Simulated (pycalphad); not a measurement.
Computed with pycalphad from the COST 507 light-alloy database (1999), at 1 atm. The database dates from 1999; later assessments differ in places, in temperatures and in the compounds included. Kinetics are ignored, which matters at the lower temperatures.

Molar enthalpy of Cu-7.95Cr (at.%) in equilibrium (SER reference):

```tsv
T (°C)	H (kJ/mol)	phases
1977	75.54	liquid
1877	72.25	liquid
1777	68.97	liquid
1677	65.70	liquid
1577	62.44	liquid
1477	59.19	liquid
1427	57.57	liquid
1377	55.95	liquid
1277	50.94	liquid + bcc
1177	46.51	liquid + bcc
1077	42.57	liquid + bcc
1027	28.26	fcc + bcc
977	26.59	fcc + bcc
877	23.42	fcc + bcc
777	20.39	fcc + bcc
677	17.47	fcc + bcc
577	14.63	fcc + bcc
477	11.84	fcc + bcc
377	9.11	fcc + bcc
277	6.44	fcc + bcc
```

Cooling from 1377 °C to 1027 °C, across the freezing range, releases 27.7 kJ/mol, or 442 J/g. The slope is 32 J/(mol K) in the liquid and 33 J/(mol K) just below the solidus, where it includes any heat of precipitation. Liquidus 1362 °C, solidus 1075 °C. Changes were sought between steps of 50 K, so a narrower field can be missed.
